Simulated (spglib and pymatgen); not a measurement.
LiPd: cubic, a = 2.9597 Å, b = 2.9597 Å, c = 2.9597 Å, α = 90.00°, β = 90.00°, γ = 90.00°.

Problem. Compute d for (112) and (-1 3 2) and their interplanar angle.

Solution. d(112) = 1.208 Å, d(-1 3 2) = 0.791 Å, angle between normals 49.1°; both lie in the zone [-1 -1 1].

Problem. Give the spacings of the planes (0 -1 3) and (-1 1 0) and the angle between them.

Solution. d(0 -1 3) = 0.936 Å, d(-1 1 0) = 2.093 Å, angle between normals 102.9°; both lie in the zone [-3 -3 -1].

Problem. Compute d for (3 -2 -1) and (-1 -1 3) and their interplanar angle.

Solution. d(3 -2 -1) = 0.791 Å, d(-1 -1 3) = 0.892 Å, angle between normals 108.8°; both lie in the zone [-7 -8 -5].

Coordinates from mp-2743 of the Materials Project (computed, not measured). Analysis: spglib and pymatgen, 0.01 Å.
